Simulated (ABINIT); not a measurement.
Input and output of a self-consistent single point for ScHO2 (P1, 4 atoms in the cell) (ABINIT)

Computed with LDA (PW92), PAW (JTH v2.0 LDA PAW) (plane waves; ABINIT).

Input:

```
# ScHO2, JTH v2.0 LDA PAW
pp_dirpath "./"
pseudos "Sc.LDA_PW-JTH.xml, H.LDA_PW-JTH.xml, O.LDA_PW-JTH.xml"
acell 3*1.0
rprim
         3.0549123558    1.7637550914    8.5622035618
        -3.0549123558    1.7637550914    8.5622035618
         0.0000000000   -3.5275082931    8.5622035618
natom 4
ntypat 3
znucl 21 1 8
typat 1 2 3 3
xcart
         0.1482518417   -3.1992365256    8.8808288429
        -0.0688913285   -0.0171586349   12.6717444699
         0.0073837232   -0.1509921539   14.9770321569
        -0.0867472913   -0.1601163805   10.5625226823
ecut 30
pawecutdg 60
pawovlp -1
pawxcdev 0
occopt 1
nband 15
kptopt 1
ngkpt 8 8 8
nshiftk 1
shiftk 0 0 0
nstep 60
toldfe 1.0e-09
prtwf 0
prtden 0
prtvol 1
```

Output, abridged:

```
 Symmetries : space group P1 (#  1); Bravais aP (primitive triclinic)

 -outvars: echo values of preprocessed input variables --------
            acell      1.0000000000E+00  1.0000000000E+00  1.0000000000E+00 Bohr
             ecut      3.00000000E+01 Hartree
              ixc       -1012
         kptrlatt        8    0    0      0    8    0      0    0    8
          kptrlen      4.88785975E+01
            natom           4
            nband          15
            ngfft          48      48      48
          ngfftdg          72      72      72
             nkpt         260
            nstep          60
             nsym           1
           ntypat           3
        pawecutdg      6.00000000E+01 Hartree
          pawovlp     -1.0000000000E+00
         pawxcdev           0
            rprim      3.0549123558E+00  1.7637550914E+00  8.5622035618E+00
                      -3.0549123558E+00  1.7637550914E+00  8.5622035618E+00
                       0.0000000000E+00 -3.5275082931E+00  8.5622035618E+00
          spgroup           1
           toldfe      1.00000000E-09 Hartree
            typat      1  2  3  3
           useylm           1
             xred      6.7688999989E-02  1.9159999994E-02  9.5036400001E-01
                       4.8042400001E-01  5.0297500000E-01  4.9656399999E-01
                       5.7000800000E-01  5.6759099999E-01  6.1160400000E-01
                       3.8187899999E-01  4.1027500000E-01  4.4146800001E-01
            znucl       21.00000    1.00000    8.00000

== DATASET  1 ==================================================================

 Real(R)+Recip(G) space primitive vectors, cartesian coordinates (Bohr,Bohr^-1):
 R(1)=  3.0549124  1.7637551  8.5622036  G(1)=  0.1636708  0.0944954  0.0389308
 R(2)= -3.0549124  1.7637551  8.5622036  G(2)= -0.1636708  0.0944954  0.0389308
 R(3)=  0.0000000 -3.5275083  8.5622036  G(3)=  0.0000000 -0.1889908  0.0389308
 Unit cell volume ucvol=  2.7680484E+02 bohr^3
 Angles (23,13,12)=  3.85242690E+01  3.85242690E+01  3.85242684E+01 degrees

 Coarse grid specifications (used for wave-functions):

 getcut: wavevector=  0.0000  0.0000  0.0000  ngfft=  48  48  48
         ecut(hartree)=     30.000   => boxcut(ratio)=   2.10259

 Fine grid specifications (used for densities):

 getcut: wavevector=  0.0000  0.0000  0.0000  ngfft=  72  72  72
         ecut(hartree)=     60.000   => boxcut(ratio)=   2.22987

   5.94493447E+02                                ecore*ucvol(ha*bohr**3)

 newkpt: prtvol=0 or 1, do not print more k-points.
_setup2: Arith. and geom. avg. npw (full set) are    2173.033    2173.013

--- !BeginCycle
solver: {iscf: 17, nstep: 60, nline: 4, wfoptalg: 10, }
tolerances: {toldfe: 1.00E-09, }
...

     iter   Etot(hartree)      deltaE(h)  residm     nres2
 ETOT  1  -76.102492412539    -7.610E+01 5.891E+00 9.763E+02
 ETOT  2  -81.897196807780    -5.795E+00 1.057E+00 2.991E+03
 ETOT  3  -80.758943030659     1.138E+00 3.325E-01 1.261E+03
 ETOT  4  -80.416109122692     3.428E-01 2.394E-01 4.223E+02
 ETOT  5  -80.413754798502     2.354E-03 9.309E-02 4.087E+02
 ETOT  6  -80.345291812488     6.846E-02 4.049E-02 3.463E+02
   [... 12 lines left out ...]
 ETOT 19  -80.161319826070     1.783E-09 1.588E-04 9.949E-06
 ETOT 20  -80.161319826244    -1.739E-10 2.188E-05 7.347E-06
 ETOT 21  -80.161319823153     3.091E-09 4.114E-05 1.056E-06
 ETOT 22  -80.161319823504    -3.501E-10 3.854E-06 3.287E-07
 ETOT 23  -80.161319823432     7.145E-11 1.079E-05 3.961E-08

 At SCF step   23, etot is converged :
  for the second time, diff in etot=  7.145E-11 < toldfe=  1.000E-09

 Cartesian components of stress tensor (hartree/bohr^3)
  sigma(1 1)=  4.07335800E-04  sigma(3 2)= -3.34853916E-04
  sigma(2 2)= -2.24115987E-04  sigma(3 1)= -3.91817912E-05
  sigma(3 3)=  4.57502304E-05  sigma(2 1)=  7.38703847E-05

 ----iterations are completed or convergence reached----

 reduced coordinates (array xred) for    4 atoms
       0.067688999989      0.019159999994      0.950364000011
       0.480424000007      0.502974999995      0.496563999994
       0.570008000003      0.567590999991      0.611604000005
       0.381878999989      0.410275000003      0.441468000006
 cartesian forces (eV/Angstrom) at end:
    1     -0.21317083791367    -2.43292839426404    -4.07876254804725
    2      0.11040029769934    -0.19742196101747     1.92037061984691
    3     -0.07171543540139     0.06268544738896     2.65125964881546
    4      0.17448597561573     2.56766490789255    -0.49286772061512
 frms,max,avg= 1.8313108E+00 4.0787625E+00   1.611E-04 -1.620E-04  8.240E-04 e/A
 length scales=  1.000000000000  1.000000000000  1.000000000000 bohr
              =  0.529177208590  0.529177208590  0.529177208590 angstroms
 Fermi (or HOMO) energy (hartree) =   0.12658   Average Vxc (hartree)=  -0.38257
 Eigenvalues (hartree) for nkpt= 260  k points:
 kpt#   1, nband= 15, wtk=  0.00195, kpt=  0.0000  0.0000  0.0000 (reduced coord)
  -1.61046   -0.84252   -0.83170   -0.82753   -0.54463   -0.43207   -0.13708    0.00223
   0.01174    0.09508    0.10398    0.12263    0.27402    0.28974    0.30120
 prteigrs : prtvol=0 or 1, do not print more k-points.

--- !EnergyTerms
comment             : Components of total free energy in Hartree
kinetic             :  2.23135212130829E+01
hartree             :  2.25800636907578E+01
xc                  : -9.39120742813389E+00
Ewald energy        : -5.40226955218035E+01
psp_core            :  2.14769888735906E+00
local_psp           : -7.35754954483160E+01
spherical_terms     :  9.78678410379463E+00
total_energy        : -8.01613305032590E+01
total_energy_eV     : -2.18130073505251E+03
...

-Cartesian components of stress tensor (GPa)         [Pressure= -2.2455E+00 GPa]
- sigma(1 1)=  1.19842310E+01  sigma(3 2)= -9.85174067E+00
- sigma(2 2)= -6.59371887E+00  sigma(3 1)= -1.15276790E+00
- sigma(3 3)=  1.34601802E+00  sigma(2 1)=  2.17334139E+00

 Calculation completed.
```

The run converged in 23 iterations.

The starting cell comes from a database of computed structures (which also holds hypothetical and non-ambient phases and stackings), without a prior relaxation at this level. Its atoms were displaced at random from the sites of space group no. 166. Forces in this geometry exceed 1 eV/Å.

Cost on one core of a shared machine: roughly 9 min.
